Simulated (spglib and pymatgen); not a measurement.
# P2Pt5 in C2/c

Space group C2/c (No. 15); a = 10.8750 Å, b = 5.4123 Å, c = 7.4681 Å, α = γ = 90.00°, β = 99.64°

| atom | site | symmetry | x | y | z |
|---|---|---|---|---|---|
| P | 8f | 1 | 0.1585 | 0.4058 | 0.2763 |
| Pt | 8f | 1 | 0.3811 | 0.2253 | 0.0314 |
| Pt | 8f | 1 | 0.1444 | 0.2246 | 0.5961 |
| Pt | 4e | 2 | 0.0000 | 0.1112 | 0.2500 |

Problem. Generate every atomic position in the conventional cell.

Solution. 28 atoms, in fractional coordinates:

```tsv
atom	x	y	z
P	0.1585	0.4058	0.2763
P	0.1585	0.5942	0.7763
P	0.3415	0.0942	0.7237
P	0.3415	0.9058	0.2237
P	0.6585	0.0942	0.7763
P	0.6585	0.9058	0.2763
P	0.8415	0.4058	0.2237
P	0.8415	0.5942	0.7237
Pt	0.1189	0.2747	0.9686
Pt	0.1189	0.7253	0.4686
Pt	0.3811	0.2253	0.0314
Pt	0.3811	0.7747	0.5314
Pt	0.6189	0.2253	0.4686
Pt	0.6189	0.7747	0.9686
Pt	0.8811	0.2747	0.5314
Pt	0.8811	0.7253	0.0314
Pt	0.1444	0.2246	0.5961
Pt	0.1444	0.7754	0.0961
Pt	0.3556	0.2754	0.4039
Pt	0.3556	0.7246	0.9039
Pt	0.6444	0.2754	0.0961
Pt	0.6444	0.7246	0.5961
Pt	0.8556	0.2246	0.9039
Pt	0.8556	0.7754	0.4039
Pt	0.0000	0.1112	0.2500
Pt	0.0000	0.8888	0.7500
Pt	0.5000	0.3888	0.7500
Pt	0.5000	0.6112	0.2500
```

Coordinates from mp-13871 of the Materials Project (computed, not measured). (spglib and pymatgen; tolerance 0.01 Å.)
